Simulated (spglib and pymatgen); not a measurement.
## Sb$_{7}$Mo$_{3}$ in Im-3m

Space group Im-3m (No. 229); a = 9.6208 Å, b = 9.6208 Å, c = 9.6208 Å, α = 90.00°, β = 90.00°, γ = 90.00°

| atom | site | symmetry | x | y | z |
|---|---|---|---|---|---|
| Sb | 12d | -4m.2 | 0.0000 | 0.2500 | 0.5000 |
| Sb | 16f | .3m | 0.1605 | 0.1605 | 0.1605 |
| Mo | 12e | 4m.m | 0.0000 | 0.0000 | 0.3415 |

Problem. Generate every atomic position in the conventional cell.

Solution. 40 atoms, in fractional coordinates:

```csv
atom,x,y,z
Sb,0.0000,0.2500,0.5000
Sb,0.0000,0.5000,0.2500
Sb,0.0000,0.5000,0.7500
Sb,0.0000,0.7500,0.5000
Sb,0.2500,0.0000,0.5000
Sb,0.2500,0.5000,0.0000
Sb,0.5000,0.0000,0.2500
Sb,0.5000,0.0000,0.7500
Sb,0.5000,0.2500,0.0000
Sb,0.5000,0.7500,0.0000
Sb,0.7500,0.0000,0.5000
Sb,0.7500,0.5000,0.0000
Sb,0.1605,0.1605,0.1605
Sb,0.1605,0.1605,0.8395
Sb,0.1605,0.8395,0.1605
Sb,0.1605,0.8395,0.8395
Sb,0.3395,0.3395,0.3395
Sb,0.3395,0.3395,0.6605
Sb,0.3395,0.6605,0.3395
Sb,0.3395,0.6605,0.6605
Sb,0.6605,0.3395,0.3395
Sb,0.6605,0.3395,0.6605
Sb,0.6605,0.6605,0.3395
Sb,0.6605,0.6605,0.6605
Sb,0.8395,0.1605,0.1605
Sb,0.8395,0.1605,0.8395
Sb,0.8395,0.8395,0.1605
Sb,0.8395,0.8395,0.8395
Mo,0.0000,0.0000,0.3415
Mo,0.0000,0.0000,0.6585
Mo,0.0000,0.3415,0.0000
Mo,0.0000,0.6585,0.0000
Mo,0.1585,0.5000,0.5000
Mo,0.3415,0.0000,0.0000
Mo,0.5000,0.1585,0.5000
Mo,0.5000,0.5000,0.1585
Mo,0.5000,0.5000,0.8415
Mo,0.5000,0.8415,0.5000
Mo,0.6585,0.0000,0.0000
Mo,0.8415,0.5000,0.5000
```

Coordinates from mp-1521 of the Materials Project (computed, not measured). By spglib and pymatgen, symprec 0.01 Å.
